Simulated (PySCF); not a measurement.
Gas-phase reaction: 3 C2F6 ⇌ 2 C2F5 + 2 CF4

Computed with PySCF and rigid-rotor harmonic-oscillator thermochemistry at 1 bar. † marks an energy on the PBE0/def2-TZVP geometry and frequencies; other levels use their own. MP2 and CCSD(T) freeze the core. 6-31G* has spherical d functions here. Open shells (unrestricted): C2F5 (multiplicity 2); the rest are closed-shell singlets. B3LYP is the form with VWN-RPA correlation. C2F5: computed as isolated molecules; such fragments, hydroxides, amides, oligomers or adducts are transient or little studied in the gas. MP2 isn't extrapolated to the basis-set limit; its ΔH°(298 K) is 370.3 kJ in def2-SVP and 376.6 kJ in def2-TZVPP. CCSD(T) isn't extrapolated to the basis-set limit. The harmonic model lacks anharmonicity and excited electronic states, which grow with temperature; levels with a mode under 35 cm⁻¹ are left out. Internal rotation in C2F6, C2F5 is treated as a harmonic vibration of one conformer, which makes the entropy rough.

```tsv
level	ΔE electronic, kJ	ΔH°(298 K), kJ	ΔS°(298 K), J/K	ΔG°(1600 K), kJ
B3LYP/def2-TZVP†	331	320	209	1
CCSD(T)/def2-SVP†	371	361	209	41
HF/6-31G*	274	262	213	-64
MP2/def2-SVP†	381	370	209	51
MP2/def2-TZVPP†	387	377	209	57
PBE0/def2-QZVP†	341	330	209	11
r2SCAN/def2-TZVP†	341	330	209	11
ωB97X-V/def2-TZVP†	374	364	209	45
```
ΔH° is lowest at HF/6-31G* and highest at MP2/def2-TZVPP†. No reference value is set beside these.
